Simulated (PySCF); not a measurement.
Gas-phase reaction: 3 PH2 + O2 → 2 PH3 + PO2

Energies from PySCF (xtb for GFN2), thermal terms from the rigid-rotor harmonic-oscillator model, ideal gas at 1 bar. † marks an energy on the PBE0/def2-TZVP geometry and frequencies; other levels use their own. MP2 and CCSD(T) freeze the core. Open shells (unrestricted): PH2 (multiplicity 2), O2 (multiplicity 3), PO2 (multiplicity 2); the rest are closed-shell singlets. GFN2 has no spin-polarisation term. PH2: computed as isolated molecules; such fragments, hydroxides, amides, oligomers or adducts are transient or little studied in the gas. MP2 isn't extrapolated to the basis-set limit; its ΔH°(298 K) is -569.4 kJ in def2-SVP and -697.9 kJ in def2-TZVPP. CCSD(T) isn't extrapolated to the basis-set limit; its ΔH°(298 K) is -527.4 kJ in def2-SVP and -641.6 kJ in def2-TZVPP. The harmonic model lacks anharmonicity and excited electronic states, which grow with temperature; levels with a mode under 35 cm⁻¹ are left out.

ΔH° and ΔS° at 298 K: CCSD(T)/def2-TZVPP† -642 kJ, -168 J/K; GFN2-xTB -937 kJ, -168 J/K; HF/def2-TZVP† -427 kJ, -168 J/K; MP2/def2-TZVPP† -698 kJ, -168 J/K.

### Question
With the heat capacities included, give log10 K (1 bar) at 500, 600, 1400, 1800, 2500 K from CCSD(T)/def2-TZVPP†, GFN2-xTB, HF/def2-TZVP†, MP2/def2-TZVPP†.

### Answer
```
T (K)  CCSD(T)/def2-TZVPP†  GFN2-xTB  HF/def2-TZVP†  MP2/def2-TZVPP†
-----  -------------------  --------  -------------  ---------------
500                   58.2      89.0           35.7             64.1
600                   47.0      72.7           28.3             51.9
1400                  15.0      26.0            7.0             17.1
1800                   9.7      18.2            3.5             11.3
2500                   4.6      10.7            0.1              5.7
```
